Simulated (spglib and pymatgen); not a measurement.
## PrTl: one structure

An unreduced description of a crystal follows.

```
PrTl
1.0
    3.91563     0.00000     0.00000
   -3.91563     3.91563    -3.91563
    0.00000     3.91563     0.00000
Pr Tl
1 1
Direct
  0.72860   0.64364   0.99220
  0.72860   0.14364   0.99220
```

Problem. What is the symmetry of this crystal? Give space group, standard cell and sites.

Solution. Cubic, point group m-3m, Pearson symbol cP2, CsCl type structure; the primitive cell holds 2 atoms. Sites, in one of the equivalent choices of origin:

Space group Pm-3m (No. 221); a = 3.916 Å, b = 3.916 Å, c = 3.916 Å, α = 90.00°, β = 90.00°, γ = 90.00°

```json
[
 {"atom": "Pr", "site": "1a", "symmetry": "m-3m", "x": "0.0000", "y": "0.0000", "z": "0.0000"},
 {"atom": "Tl", "site": "1b", "symmetry": "m-3m", "x": "0.5000", "y": "0.5000", "z": "0.5000"}
]
```

Coordinates from mp-12599 of the Materials Project (computed, not measured). Analysis: spglib and pymatgen, 0.01 Å.
